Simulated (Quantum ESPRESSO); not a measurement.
Quantum ESPRESSO run on CaO (Fm-3m, 2 atoms in the cell): zone-centre phonon calculation.

Method of the run: PBE, GBRV 1.5 ultrasoft (PBE) pseudopotentials (plane waves; Quantum ESPRESSO).

```
CELL_PARAMETERS angstrom
     -2.41222     0.00000     2.41222
      0.00000     2.41222     2.41222
     -2.41222     2.41222     0.00000
ATOMIC_POSITIONS crystal
  Ca 0.00000 0.00000 0.00000
  O  0.50000 0.50000 0.50000
```

Reference input (self-consistent single point, DFT, PBE, plane waves, GBRV 1.5 ultrasoft (PBE) pseudopotentials): ecutwfc = 40 Ry; ecutrho = 200 Ry; occupations = smearing; smearing = fermi-dirac; degauss = 0.00147 Ry; potentials = {Ca: ca_pbe_v1.uspp.F.UPF, O: o_pbe_v1.2.uspp.F.UPF}; K_POINTS = automatic 9 9 9 0 0 0; conv_thr = 1e-08 Ry; mixing_beta = 0.7. This run's input differs from it in these lines:

```diff
@@ -15,5 +15,4 @@
  ecutrho = 200,
- occupations = 'smearing',
- smearing = 'fermi-dirac',
- degauss = 0.00147,
+ occupations = 'fixed',
+ nbnd = 14,
 /
@@ -30,3 +29,3 @@
 K_POINTS {automatic}
-9 9 9  0 0 0
+4 4 4  0 0 0
```

Step 2 (ph.x):

```fortran
phonons at the zone centre
&INPUTPH
 prefix = 'scf',
 outdir = './tmp/',
 tr2_ph = 1.0d-14,
 fildyn = 'dyn.G',
 epsil = .true.,
/
0.0 0.0 0.0
```

Step 3 (dynmat.x):

```fortran
&INPUT
 fildyn = 'dyn.G',
 asr = 'simple',
/
```

The program printed (abridged):

Output of step 1:

```
     Self-consistent Calculation

     iteration #  1     ecut=    40.00 Ry     beta= 0.70

     total energy              =    -107.26260019 Ry
     estimated scf accuracy    <       0.49608764 Ry

     iteration #  2     ecut=    40.00 Ry     beta= 0.70

     total energy              =    -107.23979509 Ry
     estimated scf accuracy    <       1.41622880 Ry

     iteration #  3     ecut=    40.00 Ry     beta= 0.70

     total energy              =    -107.51222652 Ry
     estimated scf accuracy    <       0.01222147 Ry

   [... 3 blocks of this kind left out ...]

     iteration #  7     ecut=    40.00 Ry     beta= 0.70

     total energy              =    -107.51340000 Ry
     estimated scf accuracy    <       0.00000020 Ry

     iteration #  8     ecut=    40.00 Ry     beta= 0.70
     End of self-consistent calculation

     highest occupied, lowest unoccupied level (ev):     7.6643   11.3218

!    total energy              =    -107.51340003 Ry
     estimated scf accuracy    <          1.6E-09 Ry

     convergence has been achieved in   8 iterations

     Forces acting on atoms (cartesian axes, Ry/au):

     atom    1 type  1   force =     0.00000000    0.00000000    0.00000000
     atom    2 type  2   force =     0.00000000    0.00000000   -0.00000000

     Total force =     0.000000     Total SCF correction =     0.000000

          total   stress  (Ry/bohr**3)                   (kbar)     P=        5.01
   0.00003409   0.00000000   0.00000000            5.01        0.00        0.00
   0.00000000   0.00003409  -0.00000000            0.00        5.01       -0.00
   0.00000000  -0.00000000   0.00003409            0.00       -0.00        5.01

   JOB DONE.
```

Output of step 2:

```
     Reading xml data from directory:

     ./tmp/scf.save/

     G-vector sticks info
     --------------------
     sticks:   dense  smooth     PW     G-vecs:    dense   smooth      PW
     Sum         583     451    151                 9185     6423    1139

     Reading collected, re-writing distributed wavefunctions in ./tmp/

     Number and degeneracy of irreps per q-point
       N         xq(1)         xq(2)         xq(3)   N irreps
       1   0.000000000   0.000000000   0.000000000       2
        3   3

     Calculation of q =    0.0000000   0.0000000   0.0000000

     phonons at the zone centre

     bravais-lattice index     =            2
     lattice parameter (alat)  =       9.1169  a.u.
     unit-cell volume          =     189.4413 (a.u.)^3
   [... lines left out ...]
     Q(r) pseudized with  8 coefficients,  rinner =    0.900   0.900   0.900
                                                       0.900   0.900

     Mode symmetry, O_h (m-3m)  point group:

     Electric field:
     Dielectric constant
     Born effective charges as d Force / d E

     Atomic displacements:
     There are    2 irreducible representations

     Representation     1      3 modes -  To be done

     Representation     2      3 modes -  To be done

     Alpha used in Ewald sum =   2.0000
     Electric Fields Calculation

      iter #   1   av.it.:   5.6
      thresh= 1.000E-02 alpha_mix =  0.700 |ddv_scf|^2 =  4.749E-08

      iter #   2   av.it.:  10.0
      thresh= 2.179E-05 alpha_mix =  0.700 |ddv_scf|^2 =  4.766E-09

   [... 3 blocks of this kind left out ...]

      iter #   6   av.it.:   9.8
      thresh= 3.358E-08 alpha_mix =  0.700 |ddv_scf|^2 =  8.431E-16

     End of electric fields calculation
          Dielectric constant in cartesian axis

          (       3.889703730      -0.000000000      -0.000000000 )
          (      -0.000000000       3.889703730       0.000000000 )
          (       0.000000000       0.000000000       3.889703730 )

          Effective charges (d Force / dE) in cartesian axis without acoustic sum rule applied (asr)

           atom    1  Ca    Mean Z*:        2.38131
      Ex  (        2.38131        0.00000       -0.00000 )
      Ey  (        0.00000        2.38131       -0.00000 )
      Ez  (        0.00000       -0.00000        2.38131 )
           atom    2  O     Mean Z*:       -2.41257
      Ex  (       -2.41257       -0.00000       -0.00000 )
      Ey  (       -0.00000       -2.41257        0.00000 )
      Ez  (       -0.00000        0.00000       -2.41257 )

          Effective charges Sum: Mean:       -0.03126
   [... lines left out ...]
     freq (    3) =      -0.335158 [THz] =     -11.179654 [cm-1]
     freq (    4) =       7.635387 [THz] =     254.689097 [cm-1]
     freq (    5) =       7.635387 [THz] =     254.689097 [cm-1]
     freq (    6) =       7.635387 [THz] =     254.689097 [cm-1]
 **************************************************************************

     Mode symmetry, O_h (m-3m)  point group:

     freq (   1-   3) =        -11.2  [cm-1]   --> T_1u G_15  G_4- I
     freq (   4-   6) =        254.7  [cm-1]   --> T_1u G_15  G_4- I
   JOB DONE.
```

Output of step 3:

```
     diagonalizing the dynamical matrix ...

 q =      0.00000000     0.00000000     0.00000000
 **************************************************************************
     freq (    1) =       0.000000 [THz] =       0.000000 [cm-1]
 (  0.000000   0.000000    -0.707107   0.000000     0.000000   0.000000   )
 (  0.000000   0.000000    -0.707107   0.000000     0.000000   0.000000   )
     freq (    2) =       0.000000 [THz] =       0.000000 [cm-1]
 ( -0.707107   0.000000     0.000000   0.000000     0.000000   0.000000   )
 ( -0.707107   0.000000     0.000000   0.000000     0.000000   0.000000   )
     freq (    3) =       0.000000 [THz] =       0.000000 [cm-1]
 (  0.000000   0.000000     0.000000   0.000000     0.707107   0.000000   )
 (  0.000000   0.000000     0.000000   0.000000     0.707107   0.000000   )
     freq (    4) =       7.648050 [THz] =     255.111485 [cm-1]
 (  0.000000   0.000000    -0.370747   0.000000     0.000000   0.000000   )
 (  0.000000   0.000000     0.928734   0.000000     0.000000   0.000000   )
     freq
     Polarizability (A^3 units)
     multiply by 0.509363 for Clausius-Mossotti correction
         6.455375   -0.000000    0.000000
        -0.000000    6.455375    0.000000
        -0.000000    0.000000    6.455375

     IR activities are in (D/A)^2/amu units

# mode   [cm-1]    [THz]      IR
    1      0.00    0.0000    0.0000
    2      0.00    0.0000    0.0000
    3      0.00    0.0000    0.0000
    4    255.11    7.6480   11.5923
    5    255.11    7.6480   11.5923
    6    255.11    7.6480   11.5923

   JOB DONE.
```

The run converged in 8 iterations. 

Summary of the result:
Free energy E − TS: -1462.7943 eV
Top of the valence band (on the code's own zero): 7.66 eV
Gap on the k-point mesh: 3.66 eV
Pressure: 0.50 GPa
Zone-centre frequencies (cm⁻¹; negative means imaginary): 0, 0, 0, 255, 255, 255
ε∞ at this k-point mesh, which may be far from converged in small-gap cells (xx, yy, zz): 3.89, 3.89, 3.89
Born charges at this mesh (mean of the diagonal, e): Ca 2.40, O -2.40

The starting cell has typed, rounded lattice constants, without a prior relaxation at this level. Its lattice was rescaled by up to half a per cent. The frequencies listed for the zone centre hold no LO-TO term.
